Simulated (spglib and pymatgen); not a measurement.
Space group P6₃/mmc (No. 194); a = b = 8.5138 Å, c = 8.2528 Å, α = β = 90.00°, γ = 120.00°

| atom | site | symmetry | x | y | z |
|---|---|---|---|---|---|
| Tm | 2b | -6m2 | 0.0000 | 0.0000 | 0.2500 |
| Tm | 2d | -6m2 | 0.6667 | 0.3333 | 0.2500 |
| Ga | 6g | .2/m. | 0.5000 | 0.5000 | 0.5000 |
| Fe | 4f | 3m. | 0.3333 | 0.6667 | 0.1113 |
| Fe | 12j | m.. | 0.0263 | 0.3476 | 0.2500 |
| Fe | 12k | .m. | 0.3296 | 0.1648 | 0.0130 |

**Question.** List the spots of the zero-order Laue zone for the beam along [111].

**Answer.** one of each Friedel pair, out to 0.68 1/Å (kinematic intensities, thin crystal, no double diffraction; above 0.5 % of the strongest):

```tsv
hkl	g (1/Å)	d (Å)	I (%)
1 1 -2	0.338	2.963	21
2 0 -2	0.364	2.749	1.6
0 2 -2	0.364	2.749	1.6
3 -2 -1	0.379	2.640	1.2
2 -3 1	0.379	2.640	1.2
3 -3 0	0.407	2.458	100
3 -1 -2	0.433	2.309	2.7
1 -3 2	0.433	2.309	2.7
2 1 -3	0.511	1.958	8.4
1 2 -3	0.511	1.958	8.4
4 -2 -2	0.529	1.892	65
2 -4 2	0.529	1.892	65
4 -1 -3	0.609	1.641	1.7
1 -4 3	0.609	1.641	1.7
2 2 -4	0.675	1.481	37
```

Structure: Materials Project mp-1197720, relaxed with DFT. (spglib and pymatgen; tolerance 0.01 Å.)
